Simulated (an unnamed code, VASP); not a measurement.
# Cross-check of PbO2 between VASP and the unnamed code, part 2 of 2

One calculation is typed for both programs; each brings its own data sets and cutoff. How far apart do they land?  The cell comes out of the VASP series on this material, whose earlier steps may have relaxed, scaled or displaced it; both programs get it as it stands.

VASP 6.6.1 and the unnamed code.

So far: The starting structure; the unnamed code: zone-centre phonons, PBE with D4.

### 3. VASP: zone-centre phonons, PBE with D4

Level of this step: PBE with D4; plane waves and PAW (Pb_d, O) (VASP).

The same cell, functional, mesh and smearing now go to VASP, with its own data sets and cutoff.

Lines of VASP's logs that name or quote its potential files are left out.

File INCAR:

```
SYSTEM = PbO2
PREC = Accurate
ENCUT = 520
EDIFF = 1E-08
NELM = 100
ISMEAR = 1
SIGMA = 0.2
LREAL = .FALSE.
ALGO = Normal
GGA = PE
IVDW = 13
NBANDS = 32
LORBIT = 11
LWAVE = .FALSE.
LCHARG = .FALSE.
KPAR = 2
IBRION = 6
NFREE = 2
POTIM = 0.015
ISIF = 2
NSW = 1
```

File POSCAR:

```
PbO2
1.0
    5.0233850701      0.0000000000      0.0000000000
    0.0000000000      5.0233850701      0.0000000000
    0.0000000000      0.0000000000      3.4426785640
Pb O
2 4
Direct
    0.5000000000      0.5000000000      0.5000000000
    0.0000000000      0.0000000000      0.0000000000
    0.6926567864      0.6926567864      0.0000000000
    0.8073432136      0.1926567864      0.5000000000
    0.1926567864      0.8073432136      0.5000000000
    0.3073432136      0.3073432136      0.0000000000
```

File KPOINTS:

```
Automatic mesh
0
Gamma
6 6 9
0 0 0
```

PAW data sets: Pb_d and O (PBE family, release 64).

Run with:

```bash
mpirun -np 2 vasp_std
```

Numbers of over 12 decimals in the logs are rounded to 6 here.

Output:

```text
[banner, memory and clock lines left out]
running    2 mpi-ranks, on    1 nodes
 distrk:  each k-point on    1 cores,    2 groups
 distr:  one band on    1 cores,    1 groups

 POSCAR found type information on POSCAR PbO
 POSCAR found :  2 types and       6 ions
 LDA part: xc-table for (Slater+PW92), standard interpolation
 POSCAR, INCAR and KPOINTS ok, starting setup
 FFT: planning ... GRIDC
 FFT: planning ... GRID_SOFT
 FFT: planning ... GRID
 WAVECAR not read
 entering main loop
       N       E                     dE             d eps       ncg     rms          rms(c)
DAV:   1     0.680296004136E+03    0.68030E+03   -0.26396E+04  3200   0.195E+03
DAV:   2     0.518274910655E+02   -0.62847E+03   -0.60400E+03  3552   0.535E+02
DAV:   3    -0.339520016260E+02   -0.85779E+02   -0.83984E+02  4104   0.218E+02
DAV:   4    -0.373906295671E+02   -0.34386E+01   -0.34270E+01  3880   0.481E+01
DAV:   5    -0.375423193664E+02   -0.15169E+00   -0.15166E+00  4400   0.932E+00    0.140E+01
DAV:   6    -0.318535245415E+02    0.56888E+01   -0.23874E+01  5048   0.549E+01    0.460E+00
DAV:   7    -0.318673688625E+02   -0.13844E-01   -0.17442E+00  3904   0.105E+01    0.275E+00
DAV:   8    -0.318622114500E+02    0.51574E-02   -0.45527E-01  5016   0.641E+00    0.120E+00
DAV:   9    -0.318331709530E+02    0.29040E-01   -0.11031E-01  5240   0.412E+00    0.137E-01
DAV:  10    -0.318349066731E+02   -0.17357E-02   -0.10823E-02  3688   0.604E-01    0.119E-01
DAV:  11    -0.318348668803E+02    0.39793E-04   -0.33686E-04  5024   0.203E-01    0.467E-02
DAV:  12    -0.318348490771E+02    0.17803E-04   -0.69140E-05  4240   0.546E-02    0.127E-02
DAV:  13    -0.318348481087E+02    0.96835E-06   -0.65055E-06  4816   0.237E-02    0.240E-03
DAV:  14    -0.318348478202E+02    0.28849E-06   -0.12964E-06  5080   0.161E-02    0.202E-03
DAV:  15    -0.318348479707E+02   -0.15046E-06   -0.19930E-07  4048   0.349E-03    0.671E-04
DAV:  16    -0.318348481670E+02   -0.19627E-06   -0.11532E-08  2640   0.120E-03    0.235E-04
DAV:  17    -0.318348482267E+02   -0.59761E-07   -0.18466E-08  2800   0.901E-04    0.128E-04
DAV:  18    -0.318348482177E+02    0.90340E-08   -0.24707E-09  2248   0.614E-04
   1 F= -.33355390E+02 E0= -.33359048E+02  d E =0.109756E-01
[... from here on, the cycles between the ionic steps are left out ...]
   2 F= -.33353599E+02 E0= -.33357269E+02  d E =0.110078E-01
   3 F= -.33353599E+02 E0= -.33357269E+02  d E =0.110078E-01
   4 F= -.33353879E+02 E0= -.33357539E+02  d E =0.109794E-01
   5 F= -.33353879E+02 E0= -.33357539E+02  d E =0.109794E-01
   6 F= -.33354384E+02 E0= -.33358046E+02  d E =0.109843E-01
   7 F= -.33354510E+02 E0= -.33358171E+02  d E =0.109833E-01
   8 F= -.33354443E+02 E0= -.33358101E+02  d E =0.109745E-01
 Finite differences progress:
  Degree of freedom:   4/  4
  Displacement:        1/  2
  Total:               7/  8
 bond charge predicted
       N       E                     dE             d eps       ncg     rms          rms(c)
DAV:   1    -0.318285989902E+02    0.52980E-02   -0.36100E+00  6672   0.103E+01    0.241E-01
DAV:   2    -0.318342146301E+02   -0.56156E-02   -0.62266E-02  7760   0.164E+00    0.142E-01
DAV:   3    -0.318339477444E+02    0.26689E-03   -0.16061E-03  7864   0.295E-01    0.703E-02
DAV:   4    -0.318338895370E+02    0.58207E-04   -0.40990E-04  7880   0.160E-01    0.185E-02
DAV:   5    -0.318338973401E+02   -0.78031E-05   -0.89782E-05  6936   0.639E-02    0.151E-02
DAV:   6    -0.318338970079E+02    0.33212E-06   -0.33541E-06  8416   0.152E-02    0.607E-03
DAV:   7    -0.318338969467E+02    0.61268E-07   -0.15140E-06  7168   0.953E-03    0.991E-04
DAV:   8    -0.318338969843E+02   -0.37613E-07   -0.27147E-07  7624   0.349E-03    0.683E-04
DAV:   9    -0.318338970063E+02   -0.22039E-07   -0.27358E-08  6096   0.136E-03    0.379E-04
DAV:  10    -0.318338970173E+02   -0.10953E-07   -0.54066E-09  4632   0.723E-04    0.110E-04
DAV:  11    -0.318338970177E+02   -0.40927E-09   -0.19318E-09  4016   0.491E-04
   9 F= -.33354443E+02 E0= -.33358101E+02  d E =0.109745E-01
 Finite differences progress:
  Degree of freedom:   4/  4
  Displacement:        2/  2
  Total:               8/  8
```

From OUTCAR (step 3):

```text
ion  position               nearest neighbor table
   1  0.500  0.500  0.500-   4 2.18   5 2.18   3 2.20   6 2.20   3 2.20   6 2.20   2 3.95   2 3.95
                             2 3.95   2 3.95   2 3.95   2 3.95   2 3.95   2 3.95
   2  0.000  0.000  0.000-   3 2.18   6 2.18   5 2.20   4 2.20   4 2.20   5 2.20   1 3.95   1 3.95
                             1 3.95   1 3.95   1 3.95   1 3.95   1 3.95   1 3.95
   3  0.693  0.693  0.000-   2 2.18   1 2.20   1 2.20
   4  0.807  0.193  0.500-   1 2.18   2 2.20   2 2.20
   5  0.193  0.807  0.500-   1 2.18   2 2.20   2 2.20
   6  0.307  0.307  0.000-   2 2.18   1 2.20   1 2.20

  LATTYP: Found a simple tetragonal cell.
 ALAT       =     5.0233850701
 C/A-ratio  =     0.6853304129

 Subroutine GETGRP returns: Found 16 space group operations
 (whereof  8 operations were pure point group operations)

The static configuration has the point symmetry D_2h.
 The point group associated with its full space group is D_4h.

 Found     50 irreducible k-points:

   k-points           NKPTS =     50   k-points in BZ     NKDIM =     50   number of bands    NBANDS=     32

   dimension x,y,z NGX =    40 NGY =   40 NGZ =   28
   dimension x,y,z NGXF=    80 NGYF=   80 NGZF=   56

   ENCUT  =  520.0 eV  38.22 Ry    6.18 a.u.   9.34  9.34  6.40*2*pi/ulx,y,z

   NELECT =      52.0000    total number of electrons

 k-points in reciprocal lattice and weights: Automatic mesh
   0.00000000  0.00000000  0.00000000       0.003
   0.16666667  0.00000000  0.00000000       0.012
   0.33333333  0.00000000  0.00000000       0.012
   0.50000000  0.00000000  0.00000000       0.006
   0.16666667  0.16666667  0.00000000       0.012
   0.33333333  0.16666667  0.00000000       0.025
   0.50000000  0.16666667  0.00000000       0.012
   0.33333333  0.33333333  0.00000000       0.012
   0.50000000  0.33333333  0.00000000       0.012
[...]
0.50000000  0.33333333  0.44444444       0.025
   0.50000000  0.50000000  0.44444444       0.006

 average (electrostatic) potential at core
       1 -91.6142       2 -91.6142       3 -69.8754       4 -69.8755       5 -69.8755
       6 -69.8756

 E-fermi :   3.9523

 k-point     1 :       0.0000    0.0000    0.0000
  band No.  band energies     occupation
    ...
     22       3.2396      2.00001
     23       3.3349      2.00011
     24       3.3353      2.00012
     25       3.4130      2.00092
     26       3.4134      2.00093
     27       4.0682      0.17845
     28       7.9987      0.00000
     29       9.7534      0.00000
     30       9.7535      0.00000
     31      13.5880      0.00000
    ...

 k-point     2 :       0.1667    0.0000    0.0000
  band No.  band energies     occupation
    ...
     23       3.3214      2.00008
     24       3.3294      2.00010
     25       3.4418      2.00183
     26       3.9057      1.38280
     27       4.0012      0.59935
     28       7.7845     -0.00000
     29       9.8658      0.00000
     30       9.9058      0.00000
     31      13.5315      0.00000
     32      13.9127      0.00000

[...]
3.47948      3.47948     -0.01500        -0.001851     -0.001851      0.126381
      4.05560      0.96779      1.72134         0.004345     -0.004344     -0.017350
      0.96779      4.05560      1.72134        -0.004344      0.004345     -0.017350
      1.54390      1.54390      0.00000         0.004448      0.004448      0.009895
 -----------------------------------------------------------------------------------
    total drift:                                0.000055      0.000054     -0.000377

  FREE ENERGIE OF THE ION-ELECTRON SYSTEM (eV)
  ---------------------------------------------------
  free  energy   TOTEN  =       -33.3544428667 eV

  energy  without entropy=      -33.3654173218  energy(sigma->0) =      -33.35810102

 Eigenvectors and eigenvalues of the dynamical matrix
 ----------------------------------------------------

   1 f  =   18.169841 THz   114.164480 2PiTHz  606.080669 cm-1    75.144392 meV
             X         Y         Z           dx          dy          dz
      2.511693  2.511693  1.721339    -0.000000   -0.000000    0.000000
      0.000000  0.000000  0.000000    -0.000000   -0.000000   -0.000000
      3.479482  3.479482  0.000000    -0.353553   -0.353553   -0.000000
      4.055596  0.967789  1.721339    -0.353553    0.353553    0.000000
      0.967789  4.055596  1.721339     0.353553   -0.353553    0.000000
      1.543903  1.543903  0.000000     0.353553    0.353553    0.000000

   2 f  =   14.906951 THz    93.663137 2PiTHz  497.242372 cm-1    61.650169 meV
             X         Y         Z           dx          dy          dz
      2.511693  2.511693  1.721339     0.000000    0.000000   -0.000000
      0.000000  0.000000  0.000000     0.000000    0.000000    0.000000
      3.479482  3.479482  0.000000     0.353553    0.353553    0.000000
      4.055596  0.967789  1.721339    -0.353553    0.353553   -0.000000
      0.967789  4.055596  1.721339     0.353553   -0.353553   -0.000000
      1.543903  1.543903  0.000000    -0.353553   -0.353553    0.000000

   3 f  =   14.275216 THz    89.693827 2PiTHz  476.169951 cm-1    59.037523 meV
             X         Y         Z           dx          dy          dz
      2.511693  2.511693  1.721339     0.147367    0.087688   -0.000000
      0.000000  0.000000  0.000000     0.130144    0.053942    0.000000
      3.479482  3.479482  0.000000    -0.430863   -0.482758    0.000000
      4.055596  0.967789  1.721339    -0.068054    0.228131   -0.000000
      0.967789  4.055596  1.721339    -0.068054    0.228131   -0.000000
      1.543903  1.543903  0.000000    -0.430863   -0.482758    0.000000

   4 f  =   14.275216 THz    89.693827 2PiTHz  476.169951 cm-1    59.037523 meV
             X         Y         Z           dx          dy          dz
      2.511693  2.511693  1.721339    -0.053942    0.130144   -0.000000
      0.000000  0.000000  0.000000    -0.087688    0.147367    0.000000
      3.479482  3.479482  0.000000    -0.228131   -0.068054    0.000000
      4.055596  0.967789  1.721339     0.482758   -0.430863    0.000000
      0.967789  4.055596  1.721339     0.482758   -0.430863   -0.000000
      1.543903  1.543903  0.000000    -0.228131   -0.068054    0.000000

   5 f  =   13.541493 THz    85.083710 2PiTHz  451.695587 cm-1    56.003090 meV
             X         Y         Z           dx          dy          dz
      2.511693  2.511693  1.721339    -0.000000   -0.000000   -0.161402
      0.000000  0.000000  0.000000    -0.000000   -0.000000    0.161402
      3.479482  3.479482  0.000000     0.000000    0.000000    0.486801
      4.055596  0.967789  1.721339     0.000000   -0.000000   -0.486801
      0.967789  4.055596  1.721339    -0.000000    0.000000   -0.486801
      1.543903  1.543903  0.000000     0.000000    0.000000    0.486801

   6 f  =   10.929613 THz    68.672786 2PiTHz  364.572657 cm-1    45.201228 meV
             X         Y         Z           dx          dy          dz
      2.511693  2.511693  1.721339     0.000000    0.000000    0.258826
      0.000000  0.000000  0.000000     0.000000   -0.000000    0.258826
      3.479482  3.479482  0.000000    -0.000000   -0.000000   -0.465300
      4.055596  0.967789  1.721339     0.000000    0.000000   -0.465300
      0.967789  4.055596  1.721339    -0.000000   -0.000000   -0.465300
      1.543903  1.543903  0.000000    -0.000000   -0.000000   -0.465300

   7 f  =   10.891699 THz    68.434564 2PiTHz  363.307977 cm-1    45.044428 meV
             X         Y         Z           dx          dy          dz
      2.511693  2.511693  1.721339    -0.000000   -0.000000    0.000000
      0.000000  0.000000  0.000000    -0.000000   -0.000000    0.000000
      3.479482  3.479482  0.000000     0.000000    0.000000    0.707106
      4.055596  0.967789  1.721339    -0.000000   -0.000000   -0.000638
      0.967789  4.055596  1.721339     0.000000   -0.000000    0.000638
      1.543903  1.543903  0.000000     0.000000    0.000000   -0.707106

   8 f  =   10.891699 THz    68.434564 2PiTHz  363.307977 cm-1    45.044428 meV
             X         Y         Z           dx          dy          dz
      2.511693  2.511693  1.721339    -0.000000    0.000000   -0.000000
      0.000000  0.000000  0.000000    -0.000000    0.000000   -0.000000
      3.479482  3.479482  0.000000    -0.000000   -0.000000   -0.000638
      4.055596  0.967789  1.721339     0.000000   -0.000000   -0.707106
      0.967789  4.055596  1.721339     0.000000   -0.000000    0.707106
      1.543903  1.543903  0.000000     0.000000    0.000000    0.000638

   9 f  =    7.660674 THz    48.133436 2PiTHz  255.532587 cm-1    31.681989 meV
             X         Y         Z           dx          dy          dz
      2.511693  2.511693  1.721339     0.000000   -0.000000    0.000000
      0.000000  0.000000  0.000000    -0.000000   -0.000000    0.000000
      3.479482  3.479482  0.000000     0.353553   -0.353553    0.000000
      4.055596  0.967789  1.721339     0.353553    0.353553   -0.000000
      0.967789  4.055596  1.721339    -0.353553   -0.353553    0.000000
      1.543903  1.543903  0.000000    -0.353553    0.353553    0.000000

  10 f  =    5.201326 THz    32.680897 2PiTHz  173.497573 cm-1    21.510948 meV
             X         Y         Z           dx          dy          dz
      2.511693  2.511693  1.721339     0.303899    0.557156    0.000000
      0.000000  0.000000  0.000000    -0.400601   -0.615264   -0.000000
      3.479482  3.479482  0.000000     0.052813   -0.004272   -0.000000
      4.055596  0.967789  1.721339     0.120539    0.108438   -0.000000
      0.967789  4.055596  1.721339     0.120539    0.108438    0.000000
      1.543903  1.543903  0.000000     0.052813   -0.004272   -0.000000

  11 f  =    5.201326 THz    32.680897 2PiTHz  173.497573 cm-1    21.510948 meV
             X         Y         Z           dx          dy          dz
      2.511693  2.511693  1.721339     0.615264   -0.400601    0.000000
      0.000000  0.000000  0.000000    -0.557156    0.303899    0.000000
      3.479482  3.479482  0.000000    -0.108438    0.120539    0.000000
      4.055596  0.967789  1.721339     0.004272    0.052813   -0.000000
      0.967789  4.055596  1.721339     0.004272    0.052813    0.000000
      1.543903  1.543903  0.000000    -0.108438    0.120539    0.000000

  12 f  =    3.746340 THz    23.538945 2PiTHz  124.964435 cm-1    15.493608 meV
             X         Y         Z           dx          dy          dz
      2.511693  2.511693  1.721339    -0.034745   -0.005561   -0.000000
      0.000000  0.000000  0.000000    -0.267638    0.265432    0.000000
      3.479482  3.479482  0.000000     0.462677   -0.455914   -0.000000
      4.055596  0.967789  1.721339     0.079445   -0.009989   -0.000000
      0.967789  4.055596  1.721339     0.079445   -0.009989   -0.000000
      1.543903  1.543903  0.000000     0.462677   -0.455914   -0.000000

  13 f  =    3.746340 THz    23.538945 2PiTHz  124.964435 cm-1    15.493608 meV
             X         Y         Z           dx          dy          dz
      2.511693  2.511693  1.721339    -0.265432   -0.267638    0.000000
      0.000000  0.000000  0.000000     0.005561   -0.034745    0.000000
      3.479482  3.479482  0.000000     0.009989    0.079445   -0.000000
      4.055596  0.967789  1.721339     0.455914    0.462677    0.000000
      0.967789  4.055596  1.721339     0.455914    0.462677    0.000000
      1.543903  1.543903  0.000000     0.009989    0.079445    0.000000
    [... 42 further lines ...]
      4.055596  0.967789  1.721339     0.353553    0.353553    0.000000
      0.967789  4.055596  1.721339    -0.353553   -0.353553    0.000000
      1.543903  1.543903  0.000000     0.353553   -0.353553    0.000000

 ELASTIC MODULI CONTR FROM IONIC RELAXATION (kBar)
 Direction    XX          YY          ZZ          XY          YZ          ZX
 --------------------------------------------------------------------------------
 XX         -10.3409    -10.3409    -22.5972      0.0000      0.0000     -0.0000
 YY         -10.3409    -10.3409    -22.5972      0.0000      0.0000     -0.0000
 ZZ         -22.5972    -22.5972    -49.3798      0.0000      0.0000     -0.0000
 XY          -0.0000      0.0000     -0.0000    -24.2472      0.0000     -0.0000
 YZ           0.0000      0.0000      0.0000      0.0000    -70.6292      0.0000
 ZX          -0.0000     -0.0000     -0.0000     -0.0000      0.0000    -70.6292
 --------------------------------------------------------------------------------

 total charge
# of ion       s       p       d       tot
------------------------------------------
    1        1.046   0.753  10.019  11.818
    2        1.046   0.753  10.019  11.818
    3        1.580   3.378   0.000   4.958
    4        1.580   3.378   0.000   4.958
    5        1.580   3.378   0.000   4.958
    6        1.580   3.378   0.000   4.958
--------------------------------------------------
tot          8.410  15.017  20.039  43.466
```

### 4. Differences

Known differences besides the PAW data sets themselves: the cutoff is 420 eV in the unnamed code and 520 eV in VASP; VASP leaves aspherical gradient terms in its spheres out (LASPH is not set), the unnamed code keeps them; the unnamed code takes the dispersion share of the force constants at frozen C6 weights, VASP differentiates the full forces; VASP uses finite displacements, the unnamed code perturbation theory. Total energies have different zeros and are not compared.

Both answers:

```
            quantity  unnamed  VASP  difference
       mode 1 (cm⁻¹)   -46.5  -49.1        +2.7
       mode 5 (cm⁻¹)    84.5   85.0     -0.56 %
  mode 6 to 7 (cm⁻¹)   125.0  125.0     +0.03 %
  mode 8 to 9 (cm⁻¹)   173.0  173.5     -0.30 %
      mode 10 (cm⁻¹)   254.5  255.5     -0.39 %
mode 11 to 12 (cm⁻¹)   360.4  363.3     -0.81 %
      mode 13 (cm⁻¹)   361.0  364.6     -0.97 %
      mode 14 (cm⁻¹)   448.6  451.7     -0.70 %
mode 15 to 16 (cm⁻¹)   471.4  476.2     -1.00 %
      mode 17 (cm⁻¹)   493.9  497.2     -0.68 %
      mode 18 (cm⁻¹)   604.5  606.1     -0.25 %
```

### 5. Outcome

* difference in mode 1 (zone-centre phonons, PBE with D4): 2.7 cm⁻¹
* difference in mode 15 to 16 (zone-centre phonons, PBE with D4): -1.0 %

**Reading.** The difference in mode 1 is 2.7 cm⁻¹ (zone-centre phonons, PBE with D4). Among the rows given in per cent, the largest difference of the zone-centre phonons, PBE with D4 pair is in mode 15 to 16, -1.0 %. Differences of this kind measure data sets and numerical settings, not the functional's error against experiment.

[Lines on the potential files, build, host, timing and source positions are cut from VASP's logs without a mark.]

[Logs are printed without paths, hosts, clocks, repeated set-up lines and the standing remarks that a program may print on its own settings, such as how far it seeks lower states.]

[Hosts, paths, dates, database ids (printed as entryN), source tags and the programs' standing remarks are cut or masked in the printed files.]
